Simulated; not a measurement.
**Deformation potentials of BaSrYSbO6 (F-43m) by GW**

Wanted: gap changes of BaSrYSbO6 (F-43m) under several strains (per length; ions relaxed at each).

Calculated with an electronic-structure code; a semilocal functional, HSE06 and G0W0, plane waves, PAW.

## Step 1: Set-up

Symmetry: F-43m, No. 216, cubic system. Conventional cell: a = 8.465 Å, b = 8.465 Å, c = 8.465 Å, α = 90.00°, β = 90.00°, γ = 90.00°. Ba has 12 O at 2.99 Å nearest. Nearest to Sr lie 12 O at 2.99 Å. Y has 6 O at 2.23 Å nearest. Nearest to Sb lie 6 O at 2.01 Å. O has 1 Sb at 2.01 Å and 1 Y at 2.23 Å and 2 Sr at 2.99 Å and 2 Ba at 2.99 Å nearest. Farther neighbours and most contacts between anions are not listed.

Structure file:

```cif
data_structure
_symmetry_space_group_name_H-M 'P 1'
_symmetry_Int_Tables_number 1
_cell_length_a 5.9858
_cell_length_b 5.9858
_cell_length_c 5.9858
_cell_angle_alpha 60.000
_cell_angle_beta 60.000
_cell_angle_gamma 60.000
_cell_volume 151.65
loop_
_atom_site_label
_atom_site_type_symbol
_atom_site_fract_x
_atom_site_fract_y
_atom_site_fract_z
_atom_site_occupancy
Ba1 Ba 0.25000 0.25000 0.25000 1
Sr2 Sr 0.75000 0.75000 0.75000 1
Y3 Y 0.50000 0.50000 0.50000 1
Sb4 Sb 0.00000 0.00000 0.00000 1
O5 O 0.76308 0.23692 0.23692 1
O6 O 0.23692 0.76308 0.76308 1
O7 O 0.76308 0.76308 0.23692 1
O8 O 0.23692 0.23692 0.76308 1
O9 O 0.23692 0.76308 0.23692 1
O10 O 0.76308 0.23692 0.76308 1
```

The start is the Materials Project's (PBE, PBE+U or r2SCAN) relaxed structure. Spin-orbit coupling is left out unless a step names it.

## Step 2: Unstrained: relaxing the ions

Gaps follow bond lengths, so the structure is brought to rest first.

This step: DFT, PBE, plane waves, PAW; PAW set soft_1.

File input.yaml:

```yaml
crystal:
  lattice:
    - [0.0, 4.23260211, 4.23260211]
    - [4.23260211, 0.0, 4.23260211]
    - [4.23260211, 4.23260211, 0.0]
  atoms:
    - { symbol: Ba, position: [0.25, 0.25, 0.25] }
    - { symbol: Sr, position: [0.75, 0.75, 0.75] }
    - { symbol: "Y", position: [0.5, 0.5, 0.5] }
    - { symbol: Sb, position: [0.0, 0.0, 0.0] }
    - { symbol: O, position: [0.76308336, 0.23691664, 0.23691664] }
    - { symbol: O, position: [0.23691664, 0.76308336, 0.76308336] }
    - { symbol: O, position: [0.76308336, 0.76308336, 0.23691664] }
    - { symbol: O, position: [0.23691664, 0.23691664, 0.76308336] }
    - { symbol: O, position: [0.23691664, 0.76308336, 0.23691664] }
    - { symbol: O, position: [0.76308336, 0.23691664, 0.76308336] }
kpoints:
  mp_grid: { grid: [4, 4, 4] }
hamiltonian:
  xc: pbe
  pseudopotentials: { kind: paw, paw: { folder: soft_1 } }
scf:
  occupations: { method: fermi_dirac, width: 0.02 }
relax:
  f_tol: 0.01
```

The run is started by

```console
dft run input.yaml --threads 2 --pin off --max-ram 92160MiB --backend cuda --events-out ev --progress --plain --runs-dir out --devices 1 --max-vram 13GiB
```

Numbers of over 12 decimals in the logs are rounded to 6 here.

The program printed:

```text
GPUs: using 1 of 1 available (devices: 1).
Engine: dft, x86_64-unknown-linux-gnu
Pseudopotentials: kind: paw
Pseudopotential: Ba, paw, valence charge 10, recommended cutoff 420 eV (normal), soft_1/Ba.paw
Pseudopotential: Sr, paw, valence charge 10, recommended cutoff 420 eV (normal), soft_1/Sr.paw
Pseudopotential: Y, paw, valence charge 11, recommended cutoff 420 eV (normal), soft_1/Y.paw
Pseudopotential: Sb, paw, valence charge 15, recommended cutoff 420 eV (normal), soft_1/Sb.paw
Pseudopotential: O, paw, valence charge 6, recommended cutoff 420 eV (normal), soft_1/O.paw
Functional definition: PBE
  parameter kappa = 0.804
  parameter beta = 0.066725
  exchange = pbe_x(kappa = kappa, mu = beta*pi^2/3)
  correlation = pbe_c(beta = beta)
device memory: the entry about to start is reckoned to put 2.6 GiB on a device that reports 38.8 GiB free (of which the cap on the GPU budget leaves the run 13.0 GiB)
GPU FFT provider: cuFFT
GPU libraries: cuBLAS 13.8.2, cuFFT 12.4.0, cuSOLVER 12.3.4
Crystal: 10 atoms, lattice volume = 151.653 Å³
Basis set: ecut = 420 eV, 2975 PW (Γ), exchange–correlation on 90×90×90 points (8 copies of the dense FFT grid, shifted against one another)
Bands: 51, of which v1, the nominal top of the filled ones, is band 41 counted from 1 (40 counted from 0)
Symmetry: 24 space group operations
Space group: F-43m (ITA 216), of the structure as read, at distance tolerance 5.3e-5 Å
k-points: 8 of 64 (time reversal used)
Non-local potential: Ba, projectors of the file, l = 0: 3, l = 1: 2, l = 2: 2, l = 3: 2
Non-local potential: Sr, projectors of the file, l = 0: 3, l = 1: 2, l = 2: 2
Non-local potential: Y, projectors of the file, l = 0: 3, l = 1: 2, l = 2: 2, l = 3: 1
Non-local potential: Sb, projectors of the file, l = 0: 2, l = 1: 2, l = 2: 2, l = 3: 1
Non-local potential: O, projectors of the file, l = 0: 2, l = 1: 2, l = 2: 1
PAW form: soft (Blöchl's): semilocal exchange-correlation on the pseudo side does not see the compensation charge
PAW one-centre angular grid: Ba, 194 points (default); XC on 64 Gauss nodes
PAW one-centre angular grid: Sr, 110 points (default); XC on 64 Gauss nodes
PAW one-centre angular grid: Y, 590 points (default); XC on 64 Gauss nodes
PAW one-centre angular grid: Sb, 590 points (default); XC on 64 Gauss nodes
PAW one-centre angular grid: O, 110 points (default); XC on 64 Gauss nodes
Initial density: superposition of atomic densities (chi_scale 0.1, normalization cell, long waves kept (reshape's long-wave potential 0.01 eV rms))
Initial wavefunctions: pseudopotential atomic-orbital guess
GPU buffer pool allocated for 91125 grid points (all kernels)
GPU transforms: local potential and band sums: pruned to the plane-wave sphere, on 45×45×45
[...]
SCF iter   7: F=—  HF=-23243.343933 eV  |F-HF|=—  |Δ(HF+E_count)|=   7.31e-5  Δρ=4.42e-5  dr2=5.05e-6  ethr=9.45e-8  ⟨swp⟩=2.0  Hψ=703  notcnv=0  defer=24
SCF iter   8: F=-23243.343934 eV  HF=-23243.343934 eV  |F-HF|=3.15e-8  |Δ(HF+E_count)|=   2.21e-7  Δρ=1.19e-5  dr2=3.74e-7  ethr=3.05e-9  ⟨swp⟩=5.1  Hψ=1486  notcnv=0
SCF 1 converged in 8 iterations: F = -23243.343934 eV  dr2 = 3.74e-7
[...]
relax step   1: F+E_penalty+E_count = -23243.34393357 eV  Δ(F+E_penalty+E_count) = +0.000e0 eV  max|allowed force component| = 1.196e-1 eV/Å  Δτ_max = 0.0000 Å  (8 SCF iters, dr2 threshold 2.50e-6 eV, accepted)
[...]
relax step   2: F+E_penalty+E_count = -23243.34525959 eV  Δ(F+E_penalty+E_count) = -1.326e-3 eV  max|allowed force component| = 1.402e-2 eV/Å  Δτ_max = 0.0042 Å  (5 SCF iters, dr2 threshold 8.94e-7 eV, accepted)
[...]
relax step   3: F+E_penalty+E_count = -23243.34527824 eV  Δ(F+E_penalty+E_count) = -1.865e-5 eV  max|allowed force component| = 3.860e-5 eV/Å  Δτ_max = 0.0004 Å  (3 SCF iters, accepted)
SCF converged after 3 iterations
Free energy (F): -23243.345278 eV
Harris-Foulkes:  -23243.345278 eV  (|F-HF|=7.49e-9)
Internal energy: -23243.345278 eV  (E = F + TS)
E sigma→0 (E₀):  -23243.345278 eV
Fermi energy:    10.607087 eV
--- Per-component energies (eV) ---
  E_band       = -300.684303
  E_kinetic    = 1888.136305
  E_local      = -5191.763242  (includes V_loc(G=0)·N_el)
  E_nonlocal   = 1059.800356
  E_hartree    = 1911.912961
  E_xc         = -1084.846234
  E_vxc        = -1134.427064  (∫ρ·V_xc dr)
  E_paw        = -16226.203694  (= ΣΔE_a)
  E_vpaw       = -746.259294  (= ΣTr[D̂ρ^β])
  E_aug_tail   = 0.004740  (compensation charges beyond the density's cutoff)
  E_ewald      = -5600.386471
  E_smearing   = -0.000000  (= −TS)
  E_closure    = -0.000000  (closes the sum)
  Σ components = -23243.345278   (vs F -23243.345278, Δ=0.00e0)
--- Forces (eV/Å), atoms counted from 1 ---
  atom   1  Ba    -0.00000000     0.00000000    -0.00000000
  atom   2  Sr     0.00000000    -0.00000000    -0.00000000
  atom   3  Y      0.00000000    -0.00000000     0.00000000
  atom   4  Sb     0.00000000    -0.00000000     0.00000000
  atom   5  O     -0.00003860     0.00000000     0.00000000
  atom   6  O      0.00003860    -0.00000000     0.00000000
  atom   7  O      0.00000000    -0.00000000     0.00003860
  atom   8  O      0.00000000     0.00000000    -0.00003860
  atom   9  O     -0.00000000    -0.00003860     0.00000000
  atom  10  O      0.00000000     0.00003860    -0.00000000
  max |Σ_I F_I| component: 2.23e-17 eV/Å
--- Relaxed structure (3 steps of the walk, 3 accepted, 0 SCFs on fresh bases) ---
  F+E_penalty+E_count = -23243.34527824 eV   max|allowed force component| = 3.860e-5 eV/Å
  atoms:
    - { symbol: Ba, position: [0.250000, 0.250000, 0.250000] }
    - { symbol: Sr, position: [0.75, 0.75, 0.75] }
    - { symbol: Y, position: [0.500000, 0.500000, 0.500000] }
    - { symbol: Sb, position: [0, 0, 0] }
    - { symbol: O, position: [0.762640, 0.237360, 0.237360] }
    - { symbol: O, position: [0.237360, 0.762640, 0.762640] }
    - { symbol: O, position: [0.762640, 0.762640, 0.237360] }
    - { symbol: O, position: [0.237360, 0.237360, 0.762640] }
    - { symbol: O, position: [0.237360, 0.762640, 0.237360] }
    - { symbol: O, position: [0.762640, 0.237360, 0.762640] }
```

It took 10 s on 1 × NVIDIA H100 80GB HBM3 (shared by 6 runs) with 2 threads of AMD EPYC 7R13 (Zen 3), shared host; peak memory 1 GiB; 11 s of CPU time.

No atom moved by 0.005 Å in the relaxation.

## Step 3: Unstrained: PBE

File input.yaml:

```yaml
crystal:
  lattice:
    - [0.0, 4.23260211, 4.23260211]
    - [4.23260211, 0.0, 4.23260211]
    - [4.23260211, 4.23260211, 0.0]
  atoms:
    - { symbol: Ba, position: [0.25, 0.25, 0.25] }
    - { symbol: Sr, position: [0.75, 0.75, 0.75] }
    - { symbol: "Y", position: [0.5, 0.5, 0.5] }
    - { symbol: Sb, position: [0.0, 0.0, 0.0] }
    - { symbol: O, position: [0.7626397436, 0.2373602564, 0.2373602564] }
    - { symbol: O, position: [0.2373602564, 0.7626397436, 0.7626397436] }
    - { symbol: O, position: [0.7626397436, 0.7626397436, 0.2373602564] }
    - { symbol: O, position: [0.2373602564, 0.2373602564, 0.7626397436] }
    - { symbol: O, position: [0.2373602564, 0.7626397436, 0.2373602564] }
    - { symbol: O, position: [0.7626397436, 0.2373602564, 0.7626397436] }
kpoints:
  mp_grid: { grid: [6, 6, 6] }
  band_path:
    path:
      - [0.0, 0.0, 0.0]
      - [-0.5, -0.5, 0.0]
      - [-0.375, -0.375, 0.25]
      - [-0.375, 0.0, 0.375]
      - [0.0, 0.0, 0.5]
      - [-0.5, -0.25, 0.25]
    npoints: 1
hamiltonian:
  xc: pbe
  pseudopotentials: { kind: paw, paw: { folder: soft_1 } }
scf:
  occupations: { method: fermi_dirac, width: 0.02 }
  n_extra_bands: 7
output:
  eigenvalues: true
  forces: true
  stress: true
```

The program printed:

```text
[...]
GPUs: using 1 of 1 available (devices: 1).
[...]
GPU FFT provider: cuFFT
GPU libraries: cuBLAS 13.8.2, cuFFT 12.4.0, cuSOLVER 12.3.4
Crystal: 10 atoms, lattice volume = 151.653 Å³
Basis set: ecut = 420 eV, 2975 PW (Γ), exchange–correlation on 90×90×90 points (8 copies of the dense FFT grid, shifted against one another)
Bands: 48, of which v1, the nominal top of the filled ones, is band 41 counted from 1 (40 counted from 0)
Symmetry: 24 space group operations
[...]
k-points: 16 of 216 (time reversal used)
[...]
GPU buffer pool allocated for 91125 grid points (all kernels)
[...]
SCF iter   1: F=—  HF=-23246.222058 eV  |F-HF|=—  |Δ(HF+E_count)|=         —  Δρ=5.91e-2  dr2=1.08e1  ethr=3.10e-3  ⟨swp⟩=12.1  Hψ=4083  notcnv=0
[...]
SCF iter   9: F=-23243.345932 eV  HF=-23243.345932 eV  |F-HF|=2.48e-9  |Δ(HF+E_count)|=   7.15e-8  Δρ=2.31e-6  dr2=8.31e-9  ethr=1.22e-10  ⟨swp⟩=15.2  Hψ=4640  notcnv=0
SCF 1 converged in 9 iterations: F = -23243.345932 eV  dr2 = 8.31e-9
[...]
NSCF: frozen V_eff on 6 k-points
SCF converged after 9 iterations
Free energy (F): -23243.345932 eV
[...]
Internal energy: -23243.345932 eV  (E = F + TS)
E sigma→0 (E₀):  -23243.345932 eV
Fermi energy:    10.611523 eV
[...]
--- Forces (eV/Å), atoms counted from 1 ---
  atom   1  Ba    -0.00000000     0.00000000    -0.00000000
  atom   2  Sr     0.00000000    -0.00000000     0.00000000
  atom   3  Y      0.00000000    -0.00000000    -0.00000000
  atom   4  Sb     0.00000000    -0.00000000     0.00000000
  atom   5  O      0.00026448     0.00000000     0.00000000
  atom   6  O     -0.00026448    -0.00000000     0.00000000
  atom   7  O      0.00000000    -0.00000000    -0.00026448
  atom   8  O     -0.00000000     0.00000000     0.00026448
  atom   9  O     -0.00000000     0.00026448     0.00000000
  atom  10  O      0.00000000    -0.00026448    -0.00000000
  max |Σ_I F_I| component: 1.30e-17 eV/Å
--- Stress (GPa, compression-positive) ---
       -0.988372      -0.000000      -0.000000
       -0.000000      -0.988372       0.000000
       -0.000000       0.000000      -0.988372
  P = ⅓ Tr σ = -0.9884 GPa (-9.884 kbar)
--- Band table (eV; the first three rows and the last of 16) ---
  k-point 0: bands = [... 37 lower, 8.1721, 8.8199, 8.8199, 8.8199, 12.3627, 13.6721, 13.6721, 14.1884, ... 3 higher]
  k-point 1: bands = [... 37 lower, 8.1663, 8.6792, 8.6792, 8.7543, 12.7659, 13.9192, 13.9192, 14.2085, ... 3 higher]
  k-point 2: bands = [... 37 lower, 8.1074, 8.4386, 8.4386, 8.5876, 13.5466, 14.3128, 14.3128, 14.4059, ... 3 higher]
  k-point 15: bands = [... 37 lower, 7.7248, 7.7747, 8.1212, 8.6071, 13.0745, 15.0505, 15.2193, 15.2923, ... 3 higher]
```

Wall time 7.5 s (1 × NVIDIA H100 80GB HBM3 (shared by 6 runs) with 2 threads); peak memory 0.97 GiB; 6.5 s of CPU time.

Reading the cycles: dr2 is the Hartree energy of the density residual (eV), the measure of convergence; HF is the Harris–Foulkes estimate of the energy, which meets the free energy F at convergence.

This step gave:

```
pressure             : -0.9884 GPa
gap                  : 3.543 eV
valence top at       : Γ
conduction bottom at : Γ
least direct gap     : 3.543 eV
```

The gap is direct, at Γ.

## Step 4: Unstrained: G0W0

G0W0 replaces the xc potential by the self-energy, built once from these orbitals. Only a window of levels is corrected, while the sums run over the empty bands that the input names. This step takes PAW set soft_1 files.

This step: G0W0 on PBE, plane waves, PAW; PAW set soft_1.

input.yaml, the sections that differ from step 3:

```yaml
kpoints:
  mp_grid: { grid: [4, 4, 4] }
scf:
  occupations: { method: fixed }
gw:
  n_empty_bands: 570
  ecut_chi: 140
  qp_bands: [v3, c3]
  qp_kpoints: band_edges
  screening: { model: contour_deformation }
# crystal, hamiltonian: as in step 3
# output: removed
```

The program printed:

```text
GPUs: using 1 of 1 available (devices: 1).
[...]
GPU FFT provider: cuFFT
GPU libraries: cuBLAS 13.8.2, cuFFT 12.4.0, cuSOLVER 12.3.4
Crystal: 10 atoms, lattice volume = 151.653 Å³
Basis set: ecut = 420 eV, 2975 PW (Γ)
Bands: 51, of which v1, the nominal top of the filled ones, is band 41 counted from 1 (40 counted from 0)
Symmetry: 24 space group operations
[...]
k-points: 8 of 64 (time reversal used)
[...]
GPU buffer pool allocated for 91125 grid points (all kernels)
[...]
SCF iter   1: F=—  HF=-23246.223444 eV  |F-HF|=—  |Δ(HF+E_count)|=         —  Δρ=5.92e-2  dr2=1.09e1  ethr=3.10e-3  ⟨swp⟩=5.9  Hψ=1572  notcnv=0  defer=47
[...]
SCF iter   9: F=-23243.345279 eV  HF=-23243.345279 eV  |F-HF|=2.22e-9  |Δ(HF+E_count)|=   9.06e-8  Δρ=2.70e-6  dr2=1.17e-8  ethr=1.22e-10  ⟨swp⟩=14.8  Hψ=2202  notcnv=0
SCF 1 converged in 9 iterations: F = -23243.345279 eV  dr2 = 1.17e-8
[...]
G₀W₀ screening: q 1/8
[... further progress lines ...]
[...]
SCF converged after 9 iterations
Free energy (F): -23243.345279 eV
[...]
Internal energy: -23243.345279 eV  (E = F + TS)
E sigma→0 (E₀):  -23243.345279 eV
Fermi energy:    8.820089 eV
[...]
--- Band table (eV; the first three rows and the last of 8) ---
  k-point 0: bands = [... 37 lower, 8.1723, 8.8201, 8.8201, 8.8201, 12.3627, 13.6721, 13.6721, 14.1884, ... 6 higher]
  k-point 1: bands = [... 37 lower, 8.1538, 8.5478, 8.5478, 8.6794, 13.1527, 14.1277, 14.1277, 14.2900, ... 6 higher]
  k-point 2: bands = [... 37 lower, 8.1674, 8.3805, 8.3805, 8.4527, 14.0011, 14.4988, 14.4988, 14.5077, ... 6 higher]
  k-point 7: bands = [... 37 lower, 7.6448, 7.7346, 8.3619, 8.4378, 13.2019, 15.0918, 15.1711, 15.2731, ... 6 higher]
--- G₀W₀: contour deformation, 6 samples at zero and on the imaginary axis and 2 off it, 64 q-points, 570 empty bands' worth ---
  eigenvalues of the whole cell's RPA ε∞ on this k-mesh (on a slab, of 1 + 4πα/V) = 3.9532, 3.9532, 3.9532; static W/v taken at q = 0 is 0.252957
  bands read: the sum over 611 bands ends inside a degenerate multiplet in 3 slots, whose members it reads at an even weight; the widest, k=0: bands 611 to 613 (counted from 1) at 1/3 each
  gw.qp_kpoints: band_edges: 8 of 8 stored k-points solved, in 1 pass; an edge of the gap read off the rows below is read off those points alone
    ik  band        ε_KS         Σx   Σc(E_QP)       V_xc       Z   E_QP_lin       E_QP  E_QP is
     0    39      8.8201   -25.9122     4.6209   -20.5138  0.7514     8.0347     8.0426  root
     0    40      8.8201   -25.9122     4.6209   -20.5138  0.7514     8.0347     8.0426  root
     0    41      8.8201   -25.9122     4.6209   -20.5138  0.7514     8.0347     8.0426  root
     0    42     12.3627   -12.4644    -3.7407   -17.1094  0.8168    13.2726    13.2671  root
     0    43     13.6721    -6.0289    -4.1328   -10.8801  0.8398    14.3948    14.3905  root
     0    44     13.6721    -6.0289    -4.1328   -10.8801  0.8398    14.3948    14.3905  root
     1    39      8.5478   -25.3747     4.5758   -19.9760  0.7518     7.7156     7.7248  root
     1    40      8.5478   -25.3747     4.5758   -19.9760  0.7518     7.7156     7.7248  root
[...]
7    41      8.4378   -25.2928     4.5738   -19.8788  0.7515     7.5878     7.5975  root
     7    42     13.2019   -15.7089    -3.8928   -20.8751  0.7981    14.4882    14.4752  root
     7    43     15.0918    -9.5805    -4.8492   -15.5837  0.8061    16.2615    16.2458  root
     7    44     15.1711    -9.7149    -4.7933   -15.6251  0.8045    16.3026    16.2880  root
```

Wall time 36 s (1 × NVIDIA H100 80GB HBM3 (shared by 6 runs) with 2 threads); peak memory 2 GiB; 47 s of CPU time.

This step gave:

```
bands summed                                 : 611
RPA ε∞ on this mesh (eigenvalues)            : 3.953, 3.953, 3.953
plane waves in the screening matrix          : 537
q-points in the mesh                         : 64
G0W0 gap on the mesh                         : 5.224 eV
k of the valence top                         : 0, 0, 0
k of the conduction bottom                   : 0, 0, 0
starting gap on the mesh                     : 3.543 eV
Z at the valence top                         : 0.7514
Z at the conduction bottom                   : 0.8168
least direct G0W0 gap on the computed points : 5.224 eV
```

The gap on the mesh goes from 3.54 eV to 5.22 eV, a correction of +1.68 eV. Between the two edge states, bare exchange in place of the xc potential would open the gap by 10.04 eV, and correlation takes back 8.36 eV.

[end of part 1 of 4]

[Paths, hosts, dates, memory and timing lines, banners, echoed tables and standing remarks are left out of the program output.]

[Logs are printed without paths, hosts, clocks, repeated set-up lines and the standing remarks that a program may print on its own settings, such as how far it seeks lower states.]

[Runs of the session that timed out or met a known fault of the program may be left out.]

[Cells called generated may have been cut or substituted from an entry of the Crystallography Open Database or the Materials Project.]

[Hosts, paths, dates, database ids (printed as entryN), source tags and the programs' standing remarks are cut or masked in the printed files.]
